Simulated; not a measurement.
# Mg on Ir(111): change of the work function, part 3 of 5

Wanted: Δφ(θ) for Mg/Ir(111), starting from the top site.

Plane-wave DFT, PBE, built-in PAW (the session's first sound run).

So far, work function, upper face (eV): step 2 (the clean slab) 5.50; step 3 (37 atoms, coverage 0.111 ML, cell 3x3) 3.59.

### Step 4. Adsorbate added, k-mesh 7×7×1, coverage 0.25 ML

System of this step: Mg/Ir(111). The cell holds 17 atoms: 16 Ir and 1 Mg. Cell: a = 5.431 Å, b = 5.431 Å, c = 27.598 Å, α = 90.0°, β = 90.0°, γ = 60.0°. Vacuum lies along c.

Another coverage, to see how the dipoles act on each other as their distance changes.

Input file input.yaml:

```yaml
crystal:
  lattice:
    - [5.4305800796, 0.0, 0.0]
    - [2.7152900398, 4.7030203062, 0.0]
    - [0.0, 0.0, 27.5978267582]
  atoms:
    - { symbol: Ir, position: [0.0, 0.0, 0.3261126348] }
    - { symbol: Ir, position: [0.1666666667, 0.1666666667, 0.4064459543] }
    - { symbol: Ir, position: [0.3333333333, 0.3333333333, 0.4866901589] }
    - { symbol: Ir, position: [0.0, 0.0, 0.5665963083] }
    - { symbol: Ir, position: [0.0, 0.5, 0.3261126348] }
    - { symbol: Ir, position: [0.1666666667, 0.6666666667, 0.4064459543] }
    - { symbol: Ir, position: [0.3333333333, 0.8333333333, 0.4866901589] }
    - { symbol: Ir, position: [0.0, 0.5, 0.5665963083] }
    - { symbol: Ir, position: [0.5, 0.0, 0.3261126348] }
    - { symbol: Ir, position: [0.6666666667, 0.1666666667, 0.4064459543] }
    - { symbol: Ir, position: [0.8333333333, 0.3333333333, 0.4866901589] }
    - { symbol: Ir, position: [0.5, 0.0, 0.5665963083] }
    - { symbol: Ir, position: [0.5, 0.5, 0.3261126348] }
    - { symbol: Ir, position: [0.6666666667, 0.6666666667, 0.4064459543] }
    - { symbol: Ir, position: [0.8333333333, 0.8333333333, 0.4866901589] }
    - { symbol: Ir, position: [0.5, 0.5, 0.5665963083] }
    - { symbol: Mg, position: [0.0, 0.0, 0.6738873652] }
kpoints:
  mp_grid: { grid: [7, 7, 1] }
hamiltonian:
  xc: pbe
scf:
  occupations: { method: fermi_dirac, width: 0.1 }
  convergence: { dr2_threshold: 1.0e-08 }
efield:
  axis: 3
  dipole_correction: true
  ramp_position: 0.97
  ramp_width: 0.06
relax:
  f_tol: 0.02
  max_steps: 60
  constraints: [{ sites: [0, 1, 4, 5, 8, 9, 12, 13] }]
output:
  bader: true
  dos: { projected: true, e_range: [-8, 4] }
  write_potential: true
  write_density: true
  volumetric_format: npy
  elf: true
```

The run is started by

```
> dft run input.yaml --threads 4 --pin off --max-ram 12288MiB --backend cpu --events-out ev --progress --plain --runs-dir out
```

Numbers of over 12 decimals in the logs are rounded to 6 here.

What it wrote:

```text
[...]
Crystal: 17 atoms, lattice volume = 704.852 Å³
Basis set: ecut = 420 eV, 13683 PW (Γ), exchange–correlation on 80×80×384 points (8 copies of the dense FFT grid, shifted against one another)
Bands: 170, of which v1, the nominal top of the filled ones, is band 141 counted from 1 (140 counted from 0)
Symmetry: 6 space group operations
[...]
k-points: 8 of 49 (time reversal used)
[...]
SCF iter   1: F=—  HF=-192882.276611 eV  |F-HF|=—  |Δ(HF+E_count)|=         —  Δρ=1.18e-2  dr2=2.59e1  ethr=1.77e-3  p=0.396 e·Å  D=1.02e-1 V/Å  ΔV_dip=-2.80 eV  dr2_dipole=1.18e1  V_vac-E_F(+/−)=2.47/5.27 eV  ⟨swp⟩=8.2  Hψ=5896  notcnv=0  defer=13
[...]
SCF iter  12: F=-192881.595836 eV  HF=-192881.595836 eV  |F-HF|=7.33e-9  |Δ(HF+E_count)|=   1.16e-8  Δρ=6.40e-7  dr2=9.29e-9  ethr=3.55e-12  p=0.259 e·Å  D=6.65e-2 V/Å  ΔV_dip=-1.83 eV  dr2_dipole=2.83e-11  V_vac-E_F(+/−)=3.68/5.51 eV  ⟨swp⟩=17.9  Hψ=10340  notcnv=0
SCF 1 converged in 12 iterations: F = -192881.595836 eV  dr2 = 9.29e-9
[...]
relax step   1: F+E_penalty+E_count = -192881.59583610 eV  Δ(F+E_penalty+E_count) = +0.000e0 eV  max|allowed force component| = 1.157e0 eV/Å  Δτ_max = 0.0000 Å  (12 SCF iters, accepted)
[...]
SCF iter  11: F=-192881.793294 eV  HF=-192881.793294 eV  |F-HF|=3.49e-10  |Δ(HF+E_count)|=   8.24e-9  Δρ=3.14e-7  dr2=2.07e-9  ethr=3.55e-12  p=0.279 e·Å  D=7.17e-2 V/Å  ΔV_dip=-1.98 eV  dr2_dipole=2.47e-10  V_vac-E_F(+/−)=3.53/5.51 eV  ⟨swp⟩=15.9  Hψ=9869  notcnv=0
SCF 2 converged in 11 iterations: F = -192881.793294 eV  dr2 = 2.07e-9
relax step   2: F+E_penalty+E_count = -192881.79329445 eV  Δ(F+E_penalty+E_count) = -1.975e-1 eV  max|allowed force component| = 1.175e0 eV/Å  Δτ_max = 0.1947 Å  (11 SCF iters, accepted)
SCF iter   1: F=—  HF=-192882.036751 eV  |F-HF|=—  |Δ(HF+E_count)|=         —  Δρ=3.93e-3  dr2=5.53e-1  ethr=1.09e-3  p=0.279 e·Å  D=7.17e-2 V/Å  ΔV_dip=-1.98 eV  dr2_dipole=1.04e-1  V_vac-E_F(+/−)=3.53/5.51 eV  ⟨swp⟩=5.8  Hψ=3070  notcnv=1  defer=29
[...]
SCF iter  12: F=-192881.993455 eV  HF=-192881.993455 eV  |F-HF|=5.70e-9  |Δ(HF+E_count)|=   3.90e-9  Δρ=3.25e-7  dr2=3.70e-9  ethr=3.55e-12  p=0.313 e·Å  D=8.03e-2 V/Å  ΔV_dip=-2.22 eV  dr2_dipole=6.54e-10  V_vac-E_F(+/−)=3.30/5.51 eV  ⟨swp⟩=15.2  Hψ=9505  notcnv=0
SCF 3 converged in 12 iterations: F = -192881.993455 eV  dr2 = 3.70e-9
relax step   3: F+E_penalty+E_count = -192881.99345546 eV  Δ(F+E_penalty+E_count) = -2.002e-1 eV  max|allowed force component| = 3.662e-1 eV/Å  Δτ_max = 0.1950 Å  (12 SCF iters, accepted)
[...]
relax step   4: F+E_penalty+E_count = -192882.02498359 eV  Δ(F+E_penalty+E_count) = -3.153e-2 eV  max|allowed force component| = 3.345e-1 eV/Å  Δτ_max = 0.1958 Å  (11 SCF iters, accepted)
[...]
relax step   5: F+E_penalty+E_count = -192882.03246873 eV  Δ(F+E_penalty+E_count) = -7.485e-3 eV  max|allowed force component| = 5.256e-2 eV/Å  Δτ_max = 0.0600 Å  (10 SCF iters, accepted)
SCF iter   1: F=—  HF=-192882.031387 eV  |F-HF|=—  |Δ(HF+E_count)|=         —  Δρ=1.77e-4  dr2=1.95e-3  ethr=4.14e-6  p=0.326 e·Å  D=8.36e-2 V/Å  ΔV_dip=-2.31 eV  dr2_dipole=8.22e-4  V_vac-E_F(+/−)=3.20/5.51 eV  ⟨swp⟩=3.1  Hψ=2303  notcnv=0  defer=31
[...]
SCF iter   8: F=-192882.032721 eV  HF=-192882.032721 eV  |F-HF|=5.53e-10  |Δ(HF+E_count)|=   4.86e-9  Δρ=3.37e-7  dr2=2.21e-9  ethr=3.55e-12  p=0.327 e·Å  D=8.40e-2 V/Å  ΔV_dip=-2.32 eV  dr2_dipole=8.54e-11  V_vac-E_F(+/−)=3.19/5.51 eV  ⟨swp⟩=10.2  Hψ=8875  notcnv=0
SCF 6 converged in 8 iterations: F = -192882.032721 eV  dr2 = 2.21e-9
relax step   6: F+E_penalty+E_count = -192882.03272070 eV  Δ(F+E_penalty+E_count) = -2.520e-4 eV  max|allowed force component| = 2.970e-3 eV/Å  Δτ_max = 0.0116 Å  (8 SCF iters, accepted)
[...]
SCF converged after 8 iterations
Free energy (F): -192882.032721 eV
[...]
Internal energy: -192881.400533 eV  (E = F + TS)
E sigma→0 (E₀):  -192881.716627 eV
Entropy (-TS):   -0.632188 eV (-37.188 meV/atom)
Fermi energy:    5.675983 eV
Dipole field:    D = 0.084033 V/Å  (p = 0.327330 e·Å, saw-weighted, corrected)
Work function:   Φ+ = 3.1929 eV   Φ− = 5.5120 eV
[...]
--- Forces (eV/Å), atoms counted from 1 ---
  atom   1  Ir     0.00000000    -0.00000000     0.17618268
  atom   2  Ir     0.03152675     0.01820198    -0.01805533
  atom   3  Ir    -0.00000000     0.00000000     0.00072510
  atom   4  Ir     0.00000000     0.00000000     0.00297045
  atom   5  Ir     0.03509067    -0.02025961     0.11667952
  atom   6  Ir     0.00000000    -0.03640396    -0.01805533
  atom   7  Ir     0.00021908    -0.00012649    -0.00100560
  atom   8  Ir    -0.00106152     0.00061287     0.00171836
  atom   9  Ir     0.00000000     0.04051921     0.11667952
  atom  10  Ir    -0.03152675     0.01820198    -0.01805533
  atom  11  Ir    -0.00000000     0.00025297    -0.00100560
  atom  12  Ir    -0.00000000    -0.00122574     0.00171836
  atom  13  Ir    -0.03509067    -0.02025961     0.11667952
  atom  14  Ir    -0.00000000    -0.00000000    -0.48069023
  atom  15  Ir    -0.00021908    -0.00012649    -0.00100560
  atom  16  Ir     0.00106152     0.00061287     0.00171836
  atom  17  Mg     0.00000000     0.00000000     0.00279842
  max |Σ_I F_I| component: 2.72e-6 eV/Å
--- Band table (eV; the first three rows and the last of 8) ---
  k-point 0: bands = [... 137 lower, 6.3016, 6.3136, 6.3136, 6.4431, 6.4431, 6.6468, 6.6623, 6.6727, ... 25 higher]
  k-point 1: bands = [... 137 lower, 6.0568, 6.1187, 6.1601, 6.1766, 6.2181, 6.3650, 6.3826, 6.3917, ... 25 higher]
  k-point 2: bands = [... 137 lower, 5.3788, 5.3964, 5.4817, 5.7063, 5.7798, 5.8345, 5.8693, 5.9091, ... 25 higher]
  k-point 7: bands = [... 137 lower, 5.2292, 5.3507, 5.3874, 5.4046, 5.4321, 5.6977, 5.7171, 5.9145, ... 25 higher]
--- Relaxed structure (6 steps of the walk, 6 accepted, 0 SCFs on fresh bases) ---
  F+E_penalty+E_count = -192882.03272070 eV   max|allowed force component| = 2.970e-3 eV/Å
  atoms:
    - { symbol: Ir, position: [0.0, 0.0, 0.326113] }
    - { symbol: Ir, position: [0.166667, 0.166667, 0.4064459543] }
    - { symbol: Ir, position: [0.333333, 0.333333, 0.487343] }
    - { symbol: Ir, position: [-9.393595737868042e-19, 0, 0.565154] }
    - { symbol: Ir, position: [0.0, 0.5, 0.326113] }
    - { symbol: Ir, position: [0.166667, 0.666667, 0.4064459543] }
    - { symbol: Ir, position: [0.334893, 0.832553, 0.486768] }
    - { symbol: Ir, position: [-3.4298248079128735e-5, 0.500017, 0.567920] }
    - { symbol: Ir, position: [0.5, 0.0, 0.326113] }
    - { symbol: Ir, position: [0.666667, 0.166667, 0.4064459543] }
    - { symbol: Ir, position: [0.832553, 0.334893, 0.486768] }
    - { symbol: Ir, position: [0.500017, -3.429824807914314e-5, 0.567920] }
    - { symbol: Ir, position: [0.5, 0.5, 0.326113] }
    - { symbol: Ir, position: [0.666667, 0.666667, 0.4064459543] }
    - { symbol: Ir, position: [0.832553, 0.832553, 0.486768] }
    - { symbol: Ir, position: [0.500017, 0.500017, 0.567920] }
    - { symbol: Mg, position: [-1.2677217889910491e-17, 0, 0.654429] }
--- Bader charges: 17 sites ---
  site symbol  charge [e]  shift [e]
     0     Ir     -0.0588     0.0000
     1     Ir      0.0626     0.0000
     2     Ir      0.0572     0.0000
     3     Ir     -0.6063     0.0008
     4     Ir     -0.0623     0.0000
     5     Ir      0.0626     0.0000
     6     Ir      0.0501     0.0000
     7     Ir     -0.1647     0.0000
     8     Ir     -0.0622     0.0000
     9     Ir      0.0626     0.0000
    10     Ir      0.0501     0.0000
    11     Ir     -0.1647     0.0000
    12     Ir     -0.0622     0.0000
    13     Ir      0.0577     0.0000
    14     Ir      0.0501     0.0000
    15     Ir     -0.1647     0.0000
    16     Mg      0.8927     0.0009
  estimated error of the sums over rays = 5.2e-4 e
```

It took 4.3 min on 4 threads of Arm Neoverse V1, shared host; peak memory 2.9 GiB; 16 min of CPU time.

Step by step:

```
step  energy less that of the first step (eV)  largest force component (eV/Å)
   1                                   0.0000                          1.1572
   2                                  -0.1975                          1.1746
   3                                  -0.3976                          0.3662
   4                                  -0.4291                          0.3345
   5                                  -0.4366                          0.0526
   6                                  -0.4369                          0.0030
```

Forces are held to the 6 operations that the run works with; a distortion that breaks them can't arise in this run.

The atoms that moved most (Å):

```
atom     dx      dy      dz  length
Mg17  0.000   0.000  -0.537   0.537
 Ir4  0.000   0.000  -0.040   0.040
Ir16  0.000   0.000   0.037   0.037
 Ir8  0.000   0.000   0.037   0.037
Ir12  0.000   0.000   0.037   0.037
 Ir3  0.000   0.000   0.018   0.018
Ir11  0.000   0.007   0.002   0.008
 Ir7  0.006  -0.004   0.002   0.008
```

The relaxed structure:

```cif
data_structure
_symmetry_space_group_name_H-M 'P 1'
_symmetry_Int_Tables_number 1
_cell_length_a 5.4306
_cell_length_b 5.4306
_cell_length_c 27.5978
_cell_angle_alpha 90.000
_cell_angle_beta 90.000
_cell_angle_gamma 60.000
_cell_volume 704.85
loop_
_atom_site_label
_atom_site_type_symbol
_atom_site_fract_x
_atom_site_fract_y
_atom_site_fract_z
_atom_site_occupancy
Ir1 Ir 0.00000 0.00000 0.32611 1
Ir2 Ir 0.16667 0.16667 0.40645 1
Ir3 Ir 0.33333 0.33333 0.48734 1
Ir4 Ir 0.00000 0.00000 0.56515 1
Ir5 Ir 0.00000 0.50000 0.32611 1
Ir6 Ir 0.16667 0.66667 0.40645 1
Ir7 Ir 0.33489 0.83255 0.48677 1
Ir8 Ir 0.99997 0.50002 0.56792 1
Ir9 Ir 0.50000 0.00000 0.32611 1
Ir10 Ir 0.66667 0.16667 0.40645 1
Ir11 Ir 0.83255 0.33489 0.48677 1
Ir12 Ir 0.50002 0.99997 0.56792 1
Ir13 Ir 0.50000 0.50000 0.32611 1
Ir14 Ir 0.66667 0.66667 0.40645 1
Ir15 Ir 0.83255 0.83255 0.48677 1
Ir16 Ir 0.50002 0.50002 0.56792 1
Mg17 Mg 0.00000 0.00000 0.65443 1
```

This step gave:

```yaml
energy_at_zero_smearing: -192881.7166 eV
work_function_upper_face: 3.193 eV
work_function_lower_face: 5.512 eV
dipole_along_the_normal: 0.3273 e·Å
step_between_the_vacuum_levels: -2.319 eV
```

The density of states has structure finer than the step of the table below, so its rows give means over 0.5 eV, whole bins alone (the curve runs from -8 to 1.98 eV). Peaks (eV: height): -3.52: 39.7, -2.89: 36.0, -2.08: 67.8, -2.02: 37.4, -1.95: 45.7, 0.24: 41.9, 0.48: 36.4.

Density of states against energy, zero at the Fermi level; means over each step:

```
energy (eV)  density of states (states/eV a cell)
       -7.5                                  8.91
       -7.0                                  12.7
       -6.5                                  18.5
       -6.0                                  17.4
       -5.5                                  14.2
       -5.0                                  17.5
       -4.5                                  15.2
       -4.0                                  20.4
       -3.5                                  26.3
       -3.0                                  27.7
       -2.5                                  16.4
       -2.0                                  23.5
       -1.5                                  15.1
       -1.0                                  22.5
       -0.5                                  19.9
        0.0                                  20.1
        0.5                                  24.1
        1.0                                  18.3
        1.5                                  8.00
```

Projected DOS per atom over height of the atomic layer and energy from the Fermi level. Layers: Ir4 Ir4 Ir4 Ir4 Mg from below.

Ten even steps from '0' (0.01 states/eV) to '9' (2.09 states/eV), each cell a mean:
```
11110
22220
57750
66663
54453
64371
84470
53450
75560
52241
94592
87791
77781
45550
35540
45540
44440
45540
46640
15510
15510
01100
```
Columns: height of the atomic layer (Å) from 9 to 18.1; rows upwards: energy from the Fermi level (eV) from -7.96 to 1.95.

Valence density in the ca plane at fractional y = 0.000, with atoms of Ir and Mg within 0.2 Å of it. It is the smooth field of the valence electrons, not physical close to the nuclei.

Ten steps, logarithmic in the rise over the least value, from '0' (0 e/Å³) to '9' (23 e/Å³), each cell a mean:
```
77632122111112123677632168830000000000000000
55422222211222222455421113200000000000000000
22212344322344321222211000000000000000000000
22112344322344321122210000000000000000000000
44322233222233222344321000000000000000000000
76532222111122222567631000000000000000000000
77632111111111123677741000000000000000000000
77632122111122123677641000000000000000000000
55422222211222222455421000000000000000000000
22212344322344321222210000000000000000000000
22112344322344321222110000000000000000000000
44322233222233222344311001100000000000000000
76532222111122223577531146510000000000000000
77632111111111124777642279940000000000000000
```
Columns run along c (16.0 Å, from fractional 0.32 to 0.90 of the cell), rows up along a (5.4 Å). Atoms in or near the plane, at fractional coordinates: Ir at (0.33, 0.00), Ir at (0.57, 0.00), Ir at (0.33, 0.50), Ir at (0.57, 0.50), Mg at (0.65, 0.00).

ELF in the ca plane at fractional y = 0.000, with atoms of Ir and Mg within 0.2 Å of it. It is the smooth field of the valence electrons, not physical close to the nuclei.

Values, 8 rows by 16 columns, each cell a mean:
```
0.58 0.32 0.28 0.22 0.27 0.28 0.54 0.50 0.27 0.32 0.46 0.96 0.70 0.14 0.00 0.00
0.33 0.28 0.40 0.31 0.37 0.31 0.31 0.34 0.31 0.18 0.72 0.83 0.40 0.05 0.00 0.00
0.38 0.29 0.35 0.29 0.34 0.29 0.35 0.35 0.24 0.27 0.43 0.28 0.06 0.01 0.00 0.00
0.57 0.32 0.28 0.19 0.27 0.28 0.53 0.54 0.22 0.10 0.05 0.02 0.00 0.00 0.00 0.00
0.58 0.32 0.28 0.22 0.28 0.28 0.52 0.52 0.22 0.12 0.10 0.04 0.01 0.00 0.00 0.00
0.33 0.28 0.40 0.31 0.37 0.30 0.31 0.32 0.27 0.33 0.60 0.46 0.12 0.01 0.00 0.00
0.38 0.29 0.35 0.29 0.33 0.30 0.36 0.36 0.29 0.14 0.65 0.90 0.52 0.07 0.00 0.00
0.57 0.32 0.28 0.19 0.27 0.28 0.55 0.53 0.28 0.35 0.42 0.96 0.73 0.16 0.01 0.00
```
Columns run along c (16.0 Å, from fractional 0.32 to 0.90 of the cell), rows up along a (5.4 Å). Atoms in or near the plane, at fractional coordinates: Ir at (0.33, 0.00), Ir at (0.57, 0.00), Ir at (0.33, 0.50), Ir at (0.57, 0.50), Mg at (0.65, 0.00).

Electrostatic potential energy in the ca plane at fractional y = 0.000, with atoms of Ir and Mg within 0.2 Å of it. With pseudopotentials it is smooth inside the atoms' cores, unlike the true potential.

Ten even steps from '0' (-62 eV) to '9' (10 eV), each cell a mean:
```
00379999999999996200268730168999999999999999
33689878899888898533589876689999999999999999
88898755788755789888899998899999999999999999
88998645788755789999999999999999999999999999
56899866899866899866799999999999999999999999
01489988999988998411379999999999999999999999
00279999999999997200159999999999999999999999
00379999999999997300169999999999999999999999
33689878899888898633589999999999999999999999
88898755788755789888899999999999999999999999
88998645788755789989999999999999999999999999
56899866899866898766799988889999999999999999
01489988999988997311379852378999999999999999
00279999999999996100168720058999999999999999
```
Columns run along c (16.0 Å, from fractional 0.32 to 0.90 of the cell; values clipped at the 3rd and 97th percentile), rows up along a (5.4 Å). Atoms in or near the plane, at fractional coordinates: Ir at (0.33, 0.00), Ir at (0.57, 0.00), Ir at (0.33, 0.50), Ir at (0.57, 0.50), Mg at (0.65, 0.00).

The relaxation took 6 steps and lowered the energy by 0.44 eV; the largest force on the free atoms ends at 0.0030 eV/Å.

By hand: a sheet of dipoles makes a step −p/(ε₀A) in the electron's potential. With e/ε₀ = 180.95 V·Å, p = 0.3273 e·Å and A = 25.54 Å², that is −180.95 × (0.3273) / 25.54 = -2.319 eV, and the two vacuum levels of the run differ by -2.319 eV.

The covered face has 3.19 eV, -2.30 eV against the clean one; the bare back face has moved by +0.01 eV, a measure of how thin the slab is.

[end of part 3 of 5]

[Logs are printed without paths, hosts, clocks, repeated set-up lines and the standing remarks that a program may print on its own settings, such as how far it seeks lower states.]

[Hosts, paths, dates, database ids (printed as entryN), source tags and the programs' standing remarks are cut or masked in the printed files.]

[Maps of the electrostatic potential energy from the program leave out the sawtooth potential of an applied field or a dipole correction, so their vacuum need not be flat; planar profiles and work functions include it.]

[The density of states shown here was stored with 400 of the rows of the run's finer table, so its peaks can read low, often by over a quarter, or be missed, and its means over a window can be off by a tenth or more.]
